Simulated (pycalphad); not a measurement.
Source of the numbers: pycalphad with the COST 507 light-alloy database (1999); pressure 1 atm. The data set is of 1999 and partly superseded. Phase fractions are per mole of atoms.

Problem. Give the equilibrium state of Ti-64.35Al (wt.%) at 1450 K.

Solution. AL3M_D022, fraction 0.935, with 62.7 Al wt.%; liquid, fraction 0.065, with 90.6 Al wt.%.

Problem. Give the equilibrium state of Ti-64.35Al (wt.%) at 800 K.

Solution. AL3M_D022, fraction 0.951, with 62.8 Al wt.%; fcc, fraction 0.049, with 99.43 Al wt.%.

Database names, with the compositions (at.%) that they take in these runs: AL3M_D022: Al 74 Ti 25.
